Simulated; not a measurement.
Effort and miss along a sweep of kpoints.mp_grid.grid: Mg₆MnGa (P1, 8 atoms in the cell)

Cell: a = 4.8865 Å, b = 6.1998 Å, c = 6.1998 Å, α = 60.20°, β = 90.00°, γ = 90.00°.

Level of theory: PBEsol, default PAW files made with PBE (plane waves).

Base settings: basis.ecutwfc = 30.9 Ry; kpoints.mp_grid.grid = 4 3 3; kpoints.mp_grid.shift = 0.5 0.5 0.5; hamiltonian.xc = pbesol; hamiltonian.pseudopotentials = {kind: paw} (the program's default PAW files); magnetization.spin_polarized = true; scf.occupations.method = cold; scf.occupations.width = 0.0147 Ry.

Misses are taken against the tightest run, 8 7 7, which need not be fully converged itself. The energy is the free energy per atom.

The count of work is k-points × plane waves × bands × iterations; it is no time, and leaves out set-up, grids and terms that scale otherwise. Core times come from one kind of shared machine and are given to one figure; runs under 30 s give none.

The starting cell comes from a database of computed structures (which also holds hypothetical and non-ambient phases and stackings), without a prior relaxation at this level. Its atoms were displaced at random from the sites of space group no. 38. With one magnetic atom in the cell only a parallel order is possible. The program's pressure includes its estimate of the finite-basis (Pulay) stress. Without a gap this mesh is coarse (it stands for a supercell whose shortest vector is 19 Å).

| kpoints.mp_grid.grid | energy less reference (meV/atom) | pressure less reference (GPa) | largest difference in the force on any atom (eV/Å) | count of work / reference | core time / reference (rough) |
|---|---|---|---|---|---|
| 1 1 1 | -666.57 | -2.11 | 0.538 | 0.0051 | – |
| 2 2 2 | -41.33 | 0.45 | 0.319 | 0.020 | – |
| 3 3 3 | -12.76 | 0.08 | 0.091 | 0.076 | – |
| 4 3 3 | -7.88 | -0.23 | 0.102 | 0.092 | 0.1 |
| 4 4 4 | 0.37 | -0.08 | 0.063 | 0.17 | 0.2 |
| 5 4 4 | 0.38 | -0.04 | 0.036 | 0.20 | 0.3 |
| 6 5 5 | -0.17 | -0.05 | 0.010 | 0.38 | 0.6 |
| 7 6 6 | -0.37 | -0.07 | 0.019 | 0.64 | 0.7 |
| 8 7 7 | 0.00 | 0.00 | 0.000 | 1.0 | 1 |

Coarsest setting among those run that, with all tighter ones, holds the energy within 20 meV/atom of the reference: 3 3 3, off by 13 meV/atom; it needs 0.076 of the reference's count of work.

Coarsest setting among those run that, with all tighter ones, holds the energy within 10 meV/atom of the reference: 4 3 3, off by 7.9 meV/atom; it needs 0.092 of the reference's count of work and about 0.1 of the reference's time.

The step from 2 2 2 to 3 3 3: it takes the miss in the energy from 41 to 13 meV/atom, for 3.7 times the count of work.

Keys are those of the program.
